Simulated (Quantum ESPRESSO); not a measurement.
# Quantum ESPRESSO run on TiNbB₂ (P1, 4 atoms in the cell): self-consistent single point

Level of theory: LDA (PZ), GBRV 1.5 ultrasoft (LDA) pseudopotentials (plane waves; Quantum ESPRESSO 7.5).

This input was run:

```fortran
&CONTROL
  calculation = 'scf'
  prefix = 'scf'
  outdir = './work'
  pseudo_dir = './'
  tprnfor = .true.
  tstress = .true.
/
&SYSTEM
  ibrav = 0
  nat = 4
  ntyp = 3
  ecutwfc = 50
  ecutrho = 400
  occupations = 'smearing'
  smearing = 'gaussian'
  degauss = 0.019992
/
&ELECTRONS
  conv_thr = 1.0e-11
/
ATOMIC_SPECIES
Ti    47.8670  ti_lda_v1.4.uspp.F.UPF
Nb    92.9064  nb_lda_v1.uspp.F.UPF
B     10.8100  b_lda_v1.4.uspp.F.UPF
ATOMIC_POSITIONS {crystal}
Ti   -0.016552000    0.116136000    0.183800000
Nb    0.516574000    0.827742000    0.860438000
B     0.486727000    0.568092000    0.549150000
B     0.013251000    0.488019000    0.406601000
K_POINTS {automatic}
7 7 7  0 0 0
CELL_PARAMETERS {angstrom}
   3.100460000     0.000000000     0.000000000
   0.000000000     1.648385000     4.332095000
   0.000000000    -1.648385000     4.332095000
```

Log, with long lists cut:

```
     G-vector sticks info
     --------------------
     sticks:   dense  smooth     PW     G-vecs:    dense   smooth      PW
     Sum        1631     817    269                40415    14257    2633

     bravais-lattice index     =            0
     lattice parameter (alat)  =       5.8590  a.u.
     unit-cell volume          =     298.8198 (a.u.)^3
     number of atoms/cell      =            4
     number of atomic types    =            3
     number of electrons       =        31.00
     number of Kohn-Sham states=           20
     kinetic-energy cutoff     =      50.0000  Ry
     charge density cutoff     =     400.0000  Ry
     scf convergence threshold =      1.0E-11
     mixing beta               =       0.7000
     number of iterations used =            8  plain     mixing
     Exchange-correlation=  SLA  PZ   NOGX NOGC
                           (   1   1   0   0   0   0   0)

     crystal axes: (cart. coord. in units of alat)
               a(1) = (   1.000000   0.000000   0.000000 )
               a(2) = (   0.000000   0.531658   1.397243 )
               a(3) = (   0.000000  -0.531658   1.397243 )

     reciprocal axes: (cart. coord. in units 2 pi/alat)
               b(1) = (  1.000000  0.000000 -0.000000 )
               b(2) = ( -0.000000  0.940454  0.357848 )
               b(3) = (  0.000000 -0.940454  0.357848 )

     ./ti_lda_v1.4.uspp.F.UPF
     Pseudo is Ultrasoft + core correction, Zval = 12.0
     Using radial grid of  851 points,  6 beta functions with:
     Q(r) pseudized with  6 coefficients,  rinner =    1.000   1.000   1.000
                                                       1.000   1.000

     ./nb_lda_v1.uspp.F.UPF
     Pseudo is Ultrasoft + core correction, Zval = 13.0
     Using radial grid of  887 points,  6 beta functions with:
     Q(r) pseudized with  6 coefficients,  rinner =    1.000   1.000   1.000
                                                       1.000   1.000

     ./b_lda_v1.4.uspp.F.UPF
     Pseudo is Ultrasoft + core correction, Zval =  3.0
     Using radial grid of  781 points,  4 beta functions with:
     Q(r) pseudized with  8 coefficients,  rinner =    1.100   1.100   1.100

     atomic species   valence    mass     pseudopotential
     Ti               12.00    47.86700     Ti( 1.00)
     Nb               13.00    92.90640     Nb( 1.00)
     B                 3.00    10.81000     B ( 1.00)

     No symmetry found

   Cartesian axes

     site n.     atom                  positions (alat units)
         1        Ti     tau(   1) = (  -0.0165520  -0.0359741   0.4190834  )
         2        Nb     tau(   2) = (   0.5165740  -0.0173831   2.3587971  )
         3        B      tau(   3) = (   0.4867270   0.0100707   1.5610582  )
         4        B      tau(   4) = (   0.0132510   0.0432865   1.2500012  )

     number of k points=   172  Gaussian smearing, width (Ry)=  0.0200

     Number of k-points >= 100: set verbosity='high' to print them.

     Dense  grid:    40415 G-vectors     FFT dimensions: (  40,  60,  60)

     Smooth grid:    14257 G-vectors     FFT dimensions: (  27,  40,  40)

     Initial potential from superposition of free atoms

     starting charge      29.9973, renormalised to      31.0000

     negative rho (up, down):  7.430E-04 0.000E+00

     Self-consistent Calculation

     iteration #  1     ecut=    50.00 Ry     beta= 0.70
     Davidson diagonalization with overlap
     ethr =  1.00E-02,  avg # of iterations =  2.0

     negative rho (up, down):  1.212E-04 0.000E+00

     total energy              =    -248.50390453 Ry
     estimated scf accuracy    <       2.97755853 Ry

     iteration #  2     ecut=    50.00 Ry     beta= 0.70
     Davidson diagonalization with overlap
     ethr =  9.61E-03,  avg # of iterations =  5.1

     negative rho (up, down):  2.787E-04 0.000E+00

     total energy              =    -247.45909709 Ry
     estimated scf accuracy    <      20.78187651 Ry

     iteration #  3     ecut=    50.00 Ry     beta= 0.70
     Davidson diagonalization with overlap
     ethr =  9.61E-03,  avg # of iterations =  3.9

     negative rho (up, down):  2.872E-04 0.000E+00

     total energy              =    -250.35986833 Ry
     estimated scf accuracy    <       0.25790016 Ry

   [... 24 blocks of this kind left out ...]

     iteration # 28     ecut=    50.00 Ry     beta= 0.70
     Davidson diagonalization with overlap
     ethr =  3.68E-12,  avg # of iterations =  4.0

     negative rho (up, down):  4.402E-04 0.000E+00

     total energy              =    -250.32142858 Ry
     estimated scf accuracy    <          1.7E-11 Ry

     iteration # 29     ecut=    50.00 Ry     beta= 0.70
     Davidson diagonalization with overlap
     ethr =  1.00E-13,  avg # of iterations =  3.4

     negative rho (up, down):  4.402E-04 0.000E+00

     End of self-consistent calculation

     Number of k-points >= 100: set verbosity='high' to print the bands.

     the Fermi energy is    15.4206 ev

!    total energy              =    -250.32142858 Ry
     estimated scf accuracy    <          4.6E-12 Ry
     smearing contrib. (-TS)   =      -0.00437423 Ry
     internal energy E=F+TS    =    -250.31705435 Ry

     The total energy is F=E-TS. E is the sum of the following terms:
     one-electron contribution =     -48.53495428 Ry
     hartree contribution      =      40.10718040 Ry
     xc contribution           =     -42.24888490 Ry
     ewald contribution        =    -199.64039558 Ry

     convergence has been achieved in  29 iterations

     negative rho (up, down):  4.402E-04 0.000E+00

     Forces acting on atoms (cartesian axes, Ry/au):

     atom    1 type  1   force =     0.02719297    0.06109746   -0.02922020
     atom    2 type  2   force =    -0.02952753    0.03849580    0.06122212
     atom    3 type  3   force =     0.02434519   -0.02988065   -0.01406564
     atom    4 type  3   force =    -0.02201063   -0.06971261   -0.01793627

     Total force =     0.137031     Total SCF correction =     0.000005

     negative rho (up, down):  4.402E-04 0.000E+00
          total   stress  (Ry/bohr**3)                   (kbar)     P=      -81.70
  -0.00048465   0.00001421   0.00007398          -71.29        2.09       10.88
   0.00001421  -0.00071510   0.00001337            2.09     -105.20        1.97
   0.00007398   0.00001337  -0.00046633           10.88        1.97      -68.60

   JOB DONE.
```

The run converged in 29 iterations.

The starting cell comes from a database of computed structures (which also holds hypothetical and non-ambient phases and stackings), without a prior relaxation at this level. Its atoms were displaced at random from the sites of space group no. 38. Spin polarisation is off. With a pressure of about -8 GPa the cell is away from its equilibrium volume at this level. Forces in this geometry exceed 1 eV/Å.

Cost on one core of a shared machine: roughly 8 min.
